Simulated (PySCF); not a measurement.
Gas-phase reaction: N + Si + 5 H = H3SiNH2

Computed with PySCF and rigid-rotor harmonic-oscillator thermochemistry at 1 bar. † marks an energy on the PBE0/def2-TZVP geometry and frequencies; other levels use their own. 6-31G* has spherical d functions here. Open shells (unrestricted): N (multiplicity 4), Si (multiplicity 3), H (multiplicity 2); the rest are closed-shell singlets. Spin-orbit splitting is ignored; it lowers the true energy and changes the entropy of Si. B3LYP is the form with VWN-RPA correlation. H3SiNH2: computed as isolated molecules; such fragments, hydroxides, amides, oligomers or adducts are transient or little studied in the gas.

r2SCAN/def2-TZVP† gives ΔH°(298 K) = -2038 kJ.

### Question
What do PBE0/def2-TZVP, B3LYP/6-31G*, BLYP/def2-TZVP† give?

### Answer
PBE0/def2-TZVP: -2020 kJ; B3LYP/6-31G*: -2010 kJ; BLYP/def2-TZVP†: -2036 kJ. For scale, ΔH°(298 K) is -2038 kJ at this level, -2065 kJ at ωB97M-V/def2-TZVP†, and runs from -2709 to -1399 kJ over the 20 levels computed.
